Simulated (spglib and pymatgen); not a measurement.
```cif
data_Dy6Fe51N9
_chemical_formula_sum 'Dy6 Fe51 N9'
_space_group_name_H-M_alt 'R-3m :H'
_space_group_IT_number 166
_space_group_name_Hall '-R 3 2"'
_cell_length_a 8.59927
_cell_length_b 8.59927
_cell_length_c 12.57413
_cell_angle_alpha 90.000
_cell_angle_beta 90.000
_cell_angle_gamma 120.000
loop_
_atom_site_label
_atom_site_type_symbol
_atom_site_symmetry_multiplicity
_atom_site_Wyckoff_symbol
_atom_site_fract_x
_atom_site_fract_y
_atom_site_fract_z
_atom_site_occupancy
Dy1 Dy 6 c 0.00000 0.00000 0.34145 1
Fe1 Fe 9 d 0.50000 0.50000 0.50000 1
Fe2 Fe 18 f 0.00000 0.28246 0.00000 1
Fe3 Fe 18 h 0.50418 0.00836 0.15288 1
Fe4 Fe 6 c 0.00000 0.00000 0.09509 1
N1 N 9 e 0.00000 0.50000 0.00000 1
```

Question: Do the factor-group analysis of the Γ-point phonons.

Answer: Point group -3m, 22 atoms in the primitive cell, 66 modes. Γ = 5A1g + 3A2g + 8Eg + 4A1u + 10A2u + 14Eu. Acoustic: A2u + Eu. IR active: 9A2u + 13Eu. Raman active: 5A1g + 8Eg. Silent: 3A2g + 4A1u. (Labels as in phonopy's character tables, standard setting.)

Structure: Materials Project mp-1190690, relaxed with DFT. By spglib and pymatgen, symprec 0.01 Å.
